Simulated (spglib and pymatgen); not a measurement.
Simulated powder pattern, Cu Kα, λ = 1.54184 Å (kinematic, ideal powder, no thermal factors, no anomalous dispersion; the 14 strongest lines at most, above 1 %, up to 2θ = 90°):

```tsv
2θ (°)	I/Imax (%)
13.44	21
22.33	24
29.51	100
30.16	21
30.37	21
41.11	9.1
43.33	20
45.57	7.4
51.82	11
51.95	11
53.16	17
53.43	17
61.25	8.6
67.84	9.2
```

Question: To which candidate does the pattern belong?
A) Nd4PClO8, Pmn2₁ (No. 31), a = 13.1044 Å, b = 5.8702 Å, c = 5.8424 Å, α = β = γ = 90.00°
B) Pr5As2ClO10, C2/m (No. 12), a = 12.6354 Å, b = 5.7830 Å, c = 9.2168 Å, α = γ = 90.00°, β = 116.53°
C) Pr3Si2ClO8, C2/c (No. 15), a = 14.2585 Å, b = 6.4619 Å, c = 8.8232 Å, α = γ = 90.00°, β = 98.32°
D) Pr4PClO8, Pmn2₁ (No. 31), a = 13.1754 Å, b = 5.9270 Å, c = 5.8866 Å, α = β = γ = 90.00°

Answer: D, Pr4PClO8, Pmn2₁ (No. 31), a = 13.1754 Å, b = 5.9270 Å, c = 5.8866 Å, α = β = γ = 90.00°

Other candidates: Pr5As2ClO10, DFT-relaxed, Materials Project mp-1105528; Nd4PClO8, DFT-relaxed, Materials Project mp-1194344; Pr3Si2ClO8, DFT-relaxed, Materials Project mp-554826.

Structure: Materials Project mp-1194001, relaxed with DFT. Worked out with spglib and pymatgen to 0.01 Å.
